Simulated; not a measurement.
Potential energy curve for NH, triplet.

Methods: UHF/cc-pVDZ; UMP2 = MP2 on UHF/cc-pVDZ, frozen core run with an electronic-structure code; UCCSD = CCSD on UHF/cc-pVDZ, frozen core run with an electronic-structure code; UCCSD(T) = CCSD(T) on UHF/cc-pVDZ, frozen core run with an electronic-structure code; CASSCF(6,5)/cc-pVDZ; MRCISD+Q = FIC MRCISD+Q on CASSCF(6,5)/cc-pVDZ, frozen core; NEVPT2 = SC NEVPT2 on CASSCF(6,5)/cc-pVDZ, frozen core; NEVPT4(SD) = FIC NEVPT4(SD) on CASSCF(6,5)/cc-pVDZ, frozen core; UCCSDT = CCSDT on UHF/cc-pVDZ, frozen core run with an electronic-structure code; UCCSDT(Q) = CCSDT(Q) on UHF/cc-pVDZ, frozen core; UKS-PBE0 = unrestricted PBE0/cc-pVDZ; UKS-B3LYP = unnamed code with unrestricted B3LYP/cc-pVDZ; FCI = full CI/cc-pVDZ, frozen core run with an electronic-structure code.

All curves are set to zero at 1.04 Å and compared with full CI in the same basis at 1.04, 1.08, 1.15, 1.20, 1.26, 1.41, 1.57, 1.72, 1.88, 2.10, 2.27, 2.55, 2.83, 3.15, 3.62, 4.10 Å.

Problem. Order the methods by the spread of their error (largest minus smallest) over these points.

Solution. UCCSDT(Q) has the smallest spread and UHF the largest. In order (kcal/mol): UCCSDT(Q) 0.05, UCCSDT 0.16, MRCISD+Q 0.53, NEVPT4(SD) 0.67, NEVPT2 1.02, UCCSD(T) 1.81, UCCSD 3.30, UKS-PBE0 9.60, CASSCF(6,5) 10.04, UKS-B3LYP 11.79, UMP2 14.98, UHF 30.14.

Errors against full CI at some of the points (kcal/mol):

```tsv
method	1.26 Å	1.57 Å	2.10 Å	2.55 Å	4.10 Å
UCCSDT(Q)	0.0	0.0	0.0	0.0	0.0
UCCSDT	0.0	0.1	0.0	0.0	-0.1
MRCISD+Q	0.0	0.0	-0.3	-0.4	-0.5
NEVPT4(SD)	-0.1	-0.2	-0.5	-0.6	-0.7
NEVPT2	-0.3	-0.5	-0.8	-0.9	-1.0
UCCSD(T)	0.1	0.7	1.6	0.6	-0.2
UCCSD	0.5	1.8	1.9	0.1	-0.7
UKS-PBE0	1.3	5.7	8.9	9.1	9.6
CASSCF(6,5)	-0.9	-3.7	-8.2	-9.6	-10.0
UKS-B3LYP	0.3	3.2	8.4	10.2	11.8
UMP2	2.8	12.0	1.9	-1.9	-3.0
UHF	4.9	2.4	-17.1	-22.2	-23.7
```

The unrestricted determinant behind UHF, UMP2, UCCSD, UCCSD(T), UCCSDT, UCCSDT(Q) is spin-contaminated at 1.41 to 4.10 Å (<S²> up to 3.0, against 2.00 for a pure triplet). The unrestricted determinant behind UKS-PBE0, UKS-B3LYP is spin-contaminated at 1.72 to 4.10 Å (<S²> up to 3.0, against 2.00 for a pure triplet).
